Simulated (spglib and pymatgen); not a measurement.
Pr₂Ga₅Au₃ in P-4m2

```cif
data_Au3Ga5Pr2
_chemical_formula_sum 'Pr2 Ga5 Au3'
_space_group_name_H-M_alt 'P-4m2'
_space_group_IT_number 115
_space_group_name_Hall 'P -4 -2'
_cell_length_a 4.38099
_cell_length_b 4.38099
_cell_length_c 10.54148
_cell_angle_alpha 90.000
_cell_angle_beta 90.000
_cell_angle_gamma 90.000
loop_
_atom_site_label
_atom_site_type_symbol
_atom_site_symmetry_multiplicity
_atom_site_Wyckoff_symbol
_atom_site_fract_x
_atom_site_fract_y
_atom_site_fract_z
_atom_site_occupancy
Pr1 Pr 2 g 0.00000 0.50000 0.25132 1
Ga1 Ga 1 b 0.50000 0.50000 0.00000 1
Ga2 Ga 1 a 0.00000 0.00000 0.00000 1
Ga3 Ga 2 g 0.50000 0.00000 0.36504 1
Ga4 Ga 1 d 0.00000 0.00000 0.50000 1
Au1 Au 2 g 0.50000 0.00000 0.12870 1
Au2 Au 1 c 0.50000 0.50000 0.50000 1
```

Question: What layers does a cut along (110) meet, and what is the surface unit cell?

Answer: Surface mesh 6.196 Å × 10.541 Å, angle 90.0°, area 65.31 Å². The stacking repeats (up to a lateral shift) every 3.098 Å. Layers (atoms within 0.1 Å grouped), per mesh:

| layer | height (Å) | atoms | gap to next (Å) |
|---|---|---|---|
| 1 | 0.00 | Au2 Ga2 Pr2 | 1.55 |
| 2 | 1.55 | Ga3 Au | 1.55 |

The structure is the DFT-relaxed one (GGA, GGA+U or r2SCAN) of Materials Project entry mp-1219847. Analysis: spglib and pymatgen, 0.01 Å.
